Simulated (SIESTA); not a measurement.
Worked example: self-consistent single point of the (100) slab of CaO (cut from a parent of space group no. 225; 8 atoms in the cell) in SIESTA.

Method: GGA PBE, numerical atomic orbitals DZP, PseudoDojo PBE standard norm-conserving potentials (rewritten from UPF to PSML) (SIESTA 5.4.2).

The change in words: vacuum of 5 angstrom (first run: 14 Å). Reference geometry:
```yaml
crystal:
  lattice:
    - [3.41139, 0.00000, 0.00000]
    - [-3.41139, 3.41139, 0.00000]
    - [0.00000, 0.00000, 21.23662]
  atoms:
    - { symbol: Ca, position: [0.00000, 0.00000, 0.44321] }
    - { symbol: Ca, position: [0.00000, 0.50000, 0.32962] }
    - { symbol: Ca, position: [0.00000, 0.00000, 0.67038] }
    - { symbol: Ca, position: [0.00000, 0.50000, 0.55679] }
    - { symbol: O, position: [0.00000, 0.00000, 0.32962] }
    - { symbol: O, position: [0.00000, 0.50000, 0.44321] }
    - { symbol: O, position: [0.00000, 0.00000, 0.55679] }
    - { symbol: O, position: [0.00000, 0.50000, 0.67038] }
```

Reference input (self-consistent single point, DFT, GGA PBE, numerical atomic orbitals DZP, PseudoDojo PBE standard norm-conserving potentials (rewritten from UPF to PSML)): XC.functional = GGA; XC.authors = PBE; potentials = PseudoDojo PBE standard; PAO.BasisSize = DZP; PAO.EnergyShift = 0.01 Ry; MeshCutoff = 350 Ry; kgrid.MonkhorstPack = 5 5 1; OccupationFunction = FD; ElectronicTemperature = 232.09 K; MaxSCFIterations = 150; SCF.Mixer.Method = Pulay; SCF.Mixer.Weight = 0.25. This run's input differs from it in these lines:

```diff
@@ -14,3 +14,3 @@
     -6.446587135    6.446587135    0.000000000
-     0.000000000    0.000000000   40.131389944
+     0.000000000    0.000000000   23.123883168
 %endblock LatticeVectors
@@ -18,10 +18,10 @@
 %block AtomicCoordinatesAndAtomicSpecies
-     0.000000000    0.000000000    9.412217311  1
-    -1.705693500    1.705693500    6.999992459  1
-     0.000000000    0.000000000   14.236624541  1
-    -1.705693500    1.705693500   11.824399689  1
-     0.000000000    0.000000000    6.999992459  2
-    -1.705693500    1.705693500    9.412217311  2
-     0.000000000    0.000000000   11.824399689  2
-    -1.705693500    1.705693500   14.236624541  2
+     0.000000000    0.000000000    4.912224604  1
+    -1.705693500    1.705693500    2.500005101  1
+     0.000000000    0.000000000    9.736626899  1
+    -1.705693500    1.705693500    7.324407396  1
+     0.000000000    0.000000000    2.500005101  2
+    -1.705693500    1.705693500    4.912224604  2
+     0.000000000    0.000000000    7.324407396  2
+    -1.705693500    1.705693500    9.736626899  2
 %endblock AtomicCoordinatesAndAtomicSpecies
```

Output, abridged:

```
        iscf     Eharris(eV)        E_KS(eV)     FreeEng(eV)     dDmax    Ef(eV) dHmax(eV)
   scf:    1    -5961.975600    -6005.060358    -6005.060358  1.428528 -8.949691 12.306064
   scf:    2    -6022.539971    -6015.831750    -6015.831750  0.418185 -6.934791  3.932586
   scf:    3    -6016.925082    -6016.813384    -6016.813384  0.232796 -6.162034  0.737845
   scf:    4    -6016.881468    -6016.861425    -6016.861425  0.036180 -6.316833  0.444075
   scf:    5    -6016.879314    -6016.873735    -6016.873735  0.024274 -5.228298  0.179507
   scf:    6    -6016.880844    -6016.878255    -6016.878255  0.014533 -5.323433  0.014559
   scf:    7    -6016.878117    -6016.878276    -6016.878276  0.002168 -5.315823  0.033304
   scf:    8    -6016.878388    -6016.878350    -6016.878350  0.001408 -5.314675  0.005355
   scf:    9    -6016.878354    -6016.878353    -6016.878353  0.000408 -5.313851  0.000770
   scf:   10    -6016.878353    -6016.878353    -6016.878353  0.000059 -5.313615  0.000426
SCF Convergence by DM+H criterion
max |DM_out - DM_in|         :     0.0000589106
max |H_out - H_in|      (eV) :     0.0004263836
SCF cycle converged after 10 iterations

Using DM_out to compute the final energy and forces

siesta: E_KS(eV) =            -6016.8784

siesta: E_KS - E_eggbox =     -6016.8784

siesta: Atomic forces (eV/Ang):
     1    0.000000   -0.000000    0.013849
     2    0.000000    0.000000   -0.751090
     3   -0.000000   -0.000000    0.751090
     4    0.000000   -0.000000   -0.013849
     5   -0.000000    0.000000   -0.089741
     6    0.000000    0.000000   -0.011650
     7    0.000000    0.000000    0.011650
     8   -0.000000   -0.000000    0.089742
   Tot    0.000000    0.000000    0.000000
   Max    0.751090
   Res    0.218426    sqrt( Sum f_i^2 / 3N )
   Max    0.751090    constrained

   [... lines left out ...]
siesta: FreeEng =     -6016.878353
   [... lines left out ...]
siesta:    -0.022883    0.000346    0.000000
siesta:     0.000346   -0.022910    0.000000
siesta:     0.000000    0.000000   -0.028828

siesta: Cell volume =        142.404555 Ang**3

siesta: Pressure (static):
siesta:                Solid            Molecule  Units
siesta:           0.00027091          0.00011592  Ry/Bohr**3
siesta:           0.02487377          0.01064324  eV/Ang**3
siesta:          39.85217100         17.05235663  kBar
```

The run converged in 10 iterations. Against the reference run the free energy falls by 14.7 meV/atom, the largest force goes from 0.575 to 0.751 eV/Å and the gap on the mesh goes from 3.058 to 2.246 eV.

The starting cell has typed, rounded lattice constants, without a prior relaxation at this level. The slab is cut from that crystal, and its faces are unrelaxed. Its lattice was rescaled by up to half a per cent. Spin polarisation is off, though cut faces can carry moments; a gap of a slab can lie between surface states. Values carry the incompleteness of an atom-centred basis. The basis of the alkali or alkaline-earth atoms may lack their empty d shell, which can raise the gap.

Cost on one core of a shared machine: roughly 50 s.
